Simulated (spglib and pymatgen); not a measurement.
KGaBr$_{4}$ in R3c

```cif
data_Br72Ga18K18
_chemical_formula_sum 'K18 Ga18 Br72'
_space_group_name_H-M_alt 'R3c :H'
_space_group_IT_number 161
_space_group_name_Hall 'R 3 -2"c'
_cell_length_a 22.32708
_cell_length_b 22.32708
_cell_length_c 8.82879
_cell_angle_alpha 90.000
_cell_angle_beta 90.000
_cell_angle_gamma 120.000
loop_
_atom_site_label
_atom_site_type_symbol
_atom_site_symmetry_multiplicity
_atom_site_Wyckoff_symbol
_atom_site_fract_x
_atom_site_fract_y
_atom_site_fract_z
_atom_site_occupancy
K1 K 18 b 0.20737 0.00947 0.39185 1
Ga1 Ga 18 b 0.20304 0.19431 0.38117 1
Br1 Br 18 b 0.12349 0.03179 0.00155 1
Br2 Br 18 b 0.01467 0.27972 0.06383 1
Br3 Br 18 b 0.48812 0.05059 0.07113 1
Br4 Br 18 b 0.14339 0.22841 0.21640 1
```

**Question.** Do the factor-group analysis of the Γ-point phonons.

**Answer.** Point group 3m, 36 atoms in the primitive cell, 108 modes. Γ = 18A1 + 18A2 + 36E. Acoustic: A1 + E. IR active: 17A1 + 35E. Raman active: 17A1 + 35E. Silent: 18A2. (Labels as in phonopy's character tables, standard setting.)

Coordinates from mp-28680 of the Materials Project (computed, not measured). Worked out with spglib and pymatgen to 0.01 Å.
